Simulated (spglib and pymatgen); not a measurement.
NiH2SeO5 in C2/c

Space group C2/c (No. 15); a = 6.879 Å, b = 8.038 Å, c = 7.494 Å, α = γ = 90.00°, β = 117.22°

| atom | site | symmetry | x | y | z |
|---|---|---|---|---|---|
| Ni | 4b | -1 | 0.0000 | 0.5000 | 0.0000 |
| H | 8f | 1 | 0.1311 | 0.3031 | 0.3002 |
| Se | 4e | 2 | 0.0000 | 0.1660 | 0.7500 |
| O | 4e | 2 | 0.0000 | 0.3766 | 0.2500 |
| O | 8f | 1 | 0.3135 | 0.4483 | 0.0714 |
| O | 8f | 1 | 0.3745 | 0.2152 | 0.3482 |

### Question
Do the factor-group analysis of the Γ-point phonons.

### Answer
Point group 2/m, 18 atoms in the primitive cell, 54 modes. Γ = 11Ag + 13Bg + 14Au + 16Bu. Acoustic: Au + 2Bu. IR active: 13Au + 14Bu. Raman active: 11Ag + 13Bg. Silent: none. (Labels as in phonopy's character tables, standard setting.)

### Question
Can this crystal be polar, piezoelectric or chiral, and how many independent tensor components has it?

### Answer
| Item | Result |
|---|---|
| Point group | 2/m |
| Centre of inversion | yes |
| Chiral (Sohncke) group | no |
| Spontaneous polarisation | forbidden |
| Dielectric tensor | 4 independent; non-zero ε11, ε22, ε33, ε13 |
| Piezoelectric tensor | all zero |
| Elastic tensor | 13 independent; non-zero C11, C12, C13, C15, C22, C23, C25, C33, C35, C44, C46, C55, C66 |

(Cartesian frame: b along y, a along x; Voigt indices.)

The structure is the DFT-relaxed one (GGA, GGA+U or r2SCAN) of Materials Project entry mp-23968. Worked out with spglib and pymatgen to 0.01 Å.
